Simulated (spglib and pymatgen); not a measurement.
# SiO$_{2}$: one structure

The cell below is in an arbitrary setting: basis, origin, orientation and order of atoms are not standard.

```cif
data_O8Si4
_chemical_formula_sum 'O8 Si4'
_space_group_name_H-M_alt 'P 1'
_space_group_IT_number 1
_cell_length_a 9.94702
_cell_length_b 5.06907
_cell_length_c 9.94702
_cell_angle_alpha 120.638
_cell_angle_beta 29.524
_cell_angle_gamma 104.762
loop_
_space_group_symop_operation_xyz
  'x, y, z'
loop_
_atom_site_label
_atom_site_type_symbol
_atom_site_fract_x
_atom_site_fract_y
_atom_site_fract_z
_atom_site_occupancy
O1 O 0.89807 0.55740 0.80187 1
O2 O 0.56474 0.05281 0.38520 1
O3 O 0.14348 0.97407 0.30647 1
O4 O 0.23141 0.39074 0.96854 1
O5 O 0.56474 0.39533 0.88520 1
O6 O 0.98600 0.55281 0.46394 1
O7 O 0.14348 0.89533 0.80647 1
O8 O 0.98600 0.47407 0.96394 1
Si1 Si 0.89807 0.37027 0.61474 1
Si2 Si 0.89807 0.74453 0.98900 1
Si3 Si 0.23141 0.20361 0.78141 1
Si4 Si 0.23141 0.57787 0.15567 1
```

Problem. Reduce this cell to its standard setting and name the space group.

Solution. Hexagonal, point group 622, Pearson symbol hP12; the primitive cell holds 12 atoms. Sites, in one of the equivalent choices of origin:

Space group P6₃22 (No. 182); a = b = 5.0691 Å, c = 8.5585 Å, α = β = 90.00°, γ = 120.00°

```
atom  site  symmetry       x       y       z
----  ----  --------  ------  ------  ------
Si      4f       3..  0.3333  0.6667  0.0629
O       6g       .2.  0.0000  0.4213  0.0000
O       2c       3.2  0.3333  0.6667  0.2500
```

The structure is the DFT-relaxed one (GGA, GGA+U or r2SCAN) of Materials Project entry mp-559091. (spglib and pymatgen; tolerance 0.01 Å.)
